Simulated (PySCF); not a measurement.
Gas-phase reaction: Si₃O₃ + 3 Br₂ ⇌ 3 SiBr₂ + O₃

Method: PySCF energies (xtb for GFN2) plus ideal-gas RRHO corrections (1 bar). † marks an energy on the PBE0/def2-TZVP geometry and frequencies; other levels use their own. MP2 and CCSD(T) freeze the core. All species are closed-shell singlets. Br: all electrons, no relativistic terms. Si₃O₃: computed as isolated molecules; such fragments, hydroxides, amides, oligomers or adducts are transient or little studied in the gas. MP2 isn't extrapolated to the basis-set limit. CCSD(T) isn't extrapolated to the basis-set limit. Strong static correlation: O₃. Warning, large T1 diagnostic: O₃ (CCSD(T)/def2-SVP†).

```json
[
 {"level": "BLYP/def2-TZVP†", "ΔH°(298 K), kJ": "584"},
 {"level": "CCSD(T)/def2-SVP†", "ΔH°(298 K), kJ": "___"},
 {"level": "GFN2-xTB", "ΔH°(298 K), kJ": "___"},
 {"level": "MP2/def2-SVP†", "ΔH°(298 K), kJ": "___"},
 {"level": "MP2/def2-TZVPP†", "ΔH°(298 K), kJ": "___"},
 {"level": "PBE/def2-SVP", "ΔH°(298 K), kJ": "462"},
 {"level": "PBE/def2-TZVP†", "ΔH°(298 K), kJ": "525"},
 {"level": "PBE0/def2-QZVP†", "ΔH°(298 K), kJ": "625"},
 {"level": "ωB97M-V/def2-TZVP†", "ΔH°(298 K), kJ": "682"}
]
```

Problem. Some entries are withheld; supply them.

Solution. 
- CCSD(T)/def2-SVP†, ΔH°(298 K), kJ: 563
- GFN2-xTB, ΔH°(298 K), kJ: 895
- MP2/def2-SVP†, ΔH°(298 K), kJ: 533
- MP2/def2-TZVPP†, ΔH°(298 K), kJ: 619
